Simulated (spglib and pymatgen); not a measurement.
Space group I4/mmm (No. 139); a = b = 4.0733 Å, c = 10.9912 Å, α = β = γ = 90.00°

| atom | site | symmetry | x | y | z |
|---|---|---|---|---|---|
| Sr | 2a | 4/mmm | 0.0000 | 0.0000 | 0.0000 |
| Ni | 4d | -4m2 | 0.0000 | 0.5000 | 0.2500 |
| As | 4e | 4mm | 0.0000 | 0.0000 | 0.3547 |

Problem. List all atoms of the conventional cell.

Solution. 10 atoms, in fractional coordinates:

```csv
atom,x,y,z
Sr,0.0000,0.0000,0.0000
Sr,0.5000,0.5000,0.5000
Ni,0.0000,0.5000,0.2500
Ni,0.0000,0.5000,0.7500
Ni,0.5000,0.0000,0.2500
Ni,0.5000,0.0000,0.7500
As,0.0000,0.0000,0.3547
As,0.0000,0.0000,0.6453
As,0.5000,0.5000,0.1453
As,0.5000,0.5000,0.8547
```

The structure is the DFT-relaxed one (GGA, GGA+U or r2SCAN) of Materials Project entry mp-4316. By spglib and pymatgen, symprec 0.01 Å.
